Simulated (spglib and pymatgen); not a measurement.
# Dy2Zn17: a form to analyse

```cif
data_Dy4Zn34
_chemical_formula_sum 'Dy4 Zn34'
_space_group_name_H-M_alt 'P63/mmc'
_space_group_IT_number 194
_space_group_name_Hall '-P 6c 2c'
_cell_length_a 8.84631
_cell_length_b 8.84631
_cell_length_c 8.65683
_cell_angle_alpha 90.000
_cell_angle_beta 90.000
_cell_angle_gamma 120.000
loop_
_atom_site_label
_atom_site_type_symbol
_atom_site_symmetry_multiplicity
_atom_site_Wyckoff_symbol
_atom_site_fract_x
_atom_site_fract_y
_atom_site_fract_z
_atom_site_occupancy
Dy1 Dy 2 b 0.00000 0.00000 0.25000 1
Dy2 Dy 2 d 0.66667 0.33333 0.25000 1
Zn1 Zn 12 j 0.03960 0.36836 0.25000 1
Zn2 Zn 6 g 0.50000 0.50000 0.50000 1
Zn3 Zn 12 k 0.32399 0.16200 0.02052 1
Zn4 Zn 4 f 0.33333 0.66667 0.10181 1
```

**Question.** Compute the powder pattern for Cu Kα1 radiation (λ = 1.54056 Å).

**Answer.** Simulated powder pattern, Cu Kα1, λ = 1.54056 Å (kinematic, ideal powder, no thermal factors, no anomalous dispersion; the 30 strongest lines at most, above 1 %, up to 2θ = 90°):

| 2θ (°) | d (Å) | I/Imax (%) | hkl |
|---|---|---|---|
| 25.41 | 3.503 | 5.7 | (2 0 -2 1) |
| 28.84 | 3.094 | 29 | (1 1 -2 2) |
| 31.15 | 2.869 | 4.8 | (2 0 -2 2) |
| 32.58 | 2.746 | 8.3 | (2 1 -3 1) |
| 33.15 | 2.700 | 6.1 | (1 0 -1 3) |
| 35.11 | 2.554 | 39 | (3 0 -3 0) |
| 37.33 | 2.407 | 9.1 | (2 1 -3 2) |
| 39.05 | 2.305 | 37 | (2 0 -2 3) |
| 40.77 | 2.212 | 60 | (2 2 -4 0) |
| 41.00 | 2.199 | 100 | (3 0 -3 2) |
| 41.70 | 2.164 | 32 | (0004) |
| 44.28 | 2.044 | 13 | (2 1 -3 3) |
| 46.05 | 1.969 | 26 | (2 2 -4 2) |
| 53.13 | 1.722 | 6.3 | (3 2 -5 1) |
| 55.62 | 1.651 | 7.6 | (3 0 -3 4) |
| 59.20 | 1.560 | 12 | (4 1 -5 2) |
| 59.73 | 1.547 | 16 | (2 2 -4 4) |
| 61.75 | 1.501 | 11 | (3 2 -5 3) |
| 62.44 | 1.486 | 5.8 | (2 1 -3 5) |
| 62.99 | 1.474 | 4.8 | (3 3 -6 0) |
| 67.00 | 1.396 | 16 | (3 3 -6 2) |
| 68.33 | 1.372 | 4.9 | (1 1 -2 6) |
| 73.06 | 1.294 | 8.0 | (4 2 -6 3) |
| 74.21 | 1.277 | 18 | (6 0 -6 0) |
| 75.64 | 1.256 | 20 | (3 0 -3 6) |
| 77.29 | 1.233 | 4.8 | (3 2 -5 5) |
| 81.48 | 1.180 | 5.0 | (5 2 -7 2) |
| 88.31 | 1.106 | 8.6 | (4 4 -8 0) |
| 88.92 | 1.100 | 13 | (6 0 -6 4) |
| 89.69 | 1.092 | 6.8 | (4 1 -5 6) |

The structure is the DFT-relaxed one (GGA, GGA+U or r2SCAN) of Materials Project entry mp-570071. Analysis: spglib and pymatgen, 0.01 Å.
